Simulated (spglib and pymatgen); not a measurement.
**Ta3Si in P4₂/n**

Space group P4₂/n, origin choice 1 (No. 86); a = b = 10.1744 Å, c = 5.1959 Å, α = β = γ = 90.00°

```json
[
 {"atom": "Ta", "site": "8g", "symmetry": "1", "x": "0.1460", "y": "0.0186", "z": "0.2258"},
 {"atom": "Ta", "site": "8g", "symmetry": "1", "x": "0.0860", "y": "0.3995", "z": "0.0313"},
 {"atom": "Ta", "site": "8g", "symmetry": "1", "x": "0.2136", "y": "0.6871", "z": "0.0145"},
 {"atom": "Si", "site": "8g", "symmetry": "1", "x": "0.2050", "y": "0.0302", "z": "0.7192"}
]
```

Q: State what symmetry allows for the dielectric, piezoelectric and elastic tensors.

A: 
```
Item                                                                                             Result
------------------------  -----------------------------------------------------------------------------
Point group                                                                                         4/m
Centre of inversion                                                                                 yes
Chiral (Sohncke) group                                                                               no
Spontaneous polarisation                                                                      forbidden
Dielectric tensor                                                 2 independent; non-zero ε11, ε22, ε33
Piezoelectric tensor                                                                           all zero
Elastic tensor            7 independent; non-zero C11, C12, C13, C16, C22, C23, C26, C33, C44, C55, C66
```

(Cartesian frame: a along x, b in the xy plane; Voigt indices.)

The structure is the DFT-relaxed one (GGA, GGA+U or r2SCAN) of Materials Project entry mp-568646. Worked out with spglib and pymatgen to 0.01 Å.
